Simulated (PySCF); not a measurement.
Gas-phase reaction: CH₂CF₂ + C₄H₁₀ (isobutane) → CH₃CHF₂ + 4 CH₂

Computed with PySCF (xtb for GFN2) and rigid-rotor harmonic-oscillator thermochemistry at 1 bar. † marks an energy on the PBE0/def2-TZVP geometry and frequencies; other levels use their own. CCSD(T) freezes the core. Open shells (unrestricted): CH₂ (multiplicity 3); the rest are closed-shell singlets. GFN2 has no spin-polarisation term. B3LYP is the form with VWN-RPA correlation. CCSD(T) isn't extrapolated to the basis-set limit. The harmonic model lacks anharmonicity and excited electronic states, which grow with temperature; levels with a mode under 35 cm⁻¹ are left out. Internal rotation in C₄H₁₀ (isobutane), CH₃CHF₂ is treated as a harmonic vibration of one conformer, which makes the entropy rough.

ΔH° and ΔS° at 298 K: B3LYP/def2-TZVP† 1499 kJ, 505 J/K; BLYP/def2-TZVP† 1499 kJ, 505 J/K; CCSD(T)/def2-SVP† 1483 kJ, 505 J/K; GFN2-xTB 2166 kJ, 503 J/K.

Problem. With the heat capacities included, give log10 K (1 bar) at 500, 800, 1200, 1600, 2000 K from B3LYP/def2-TZVP†, BLYP/def2-TZVP†, CCSD(T)/def2-SVP†, GFN2-xTB.

Solution. 
```tsv
T (K)	B3LYP/def2-TZVP†	BLYP/def2-TZVP†	CCSD(T)/def2-SVP†	GFN2-xTB
500	-130.0	-129.9	-128.3	-199.8
800	-70.9	-70.9	-69.9	-114.5
1200	-38.2	-38.2	-37.5	-67.2
1600	-22.0	-22.0	-21.5	-43.7
2000	-12.4	-12.4	-11.9	-29.7
```
